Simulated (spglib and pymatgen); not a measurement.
## CeY(MgNi4)2 in R3m

Space group R3m, hexagonal axes (No. 160); a = b = 4.9447 Å, c = 24.2129 Å, α = β = 90.00°, γ = 120.00°

```json
[
 {"atom": "Ce", "site": "3a", "symmetry": "3m", "x": "0.0000", "y": "0.0000", "z": "0.0001"},
 {"atom": "Y", "site": "3a", "symmetry": "3m", "x": "0.0000", "y": "0.0000", "z": "0.5000"},
 {"atom": "Mg", "site": "3a", "symmetry": "3m", "x": "0.0000", "y": "0.0000", "z": "0.8746"},
 {"atom": "Mg", "site": "3a", "symmetry": "3m", "x": "0.0000", "y": "0.0000", "z": "0.3754"},
 {"atom": "Ni", "site": "9b", "symmetry": ".m", "x": "0.1652", "y": "0.3305", "z": "0.2708"},
 {"atom": "Ni", "site": "9b", "symmetry": ".m", "x": "0.3355", "y": "0.1678", "z": "0.1039"},
 {"atom": "Ni", "site": "3a", "symmetry": "3m", "x": "0.0000", "y": "0.0000", "z": "0.1879"},
 {"atom": "Ni", "site": "3a", "symmetry": "3m", "x": "0.0000", "y": "0.0000", "z": "0.6880"}
]
```

Problem. Decompose the zone-centre vibrations into irreducible representations and say which are IR or Raman active.

Solution. Point group 3m, 12 atoms in the primitive cell, 36 modes. Γ = 10A1 + 2A2 + 12E. Acoustic: A1 + E. IR active: 9A1 + 11E. Raman active: 9A1 + 11E. Silent: 2A2. (Labels as in phonopy's character tables, standard setting.)

Coordinates from mp-1226870 of the Materials Project (computed, not measured). By spglib and pymatgen, symprec 0.01 Å.
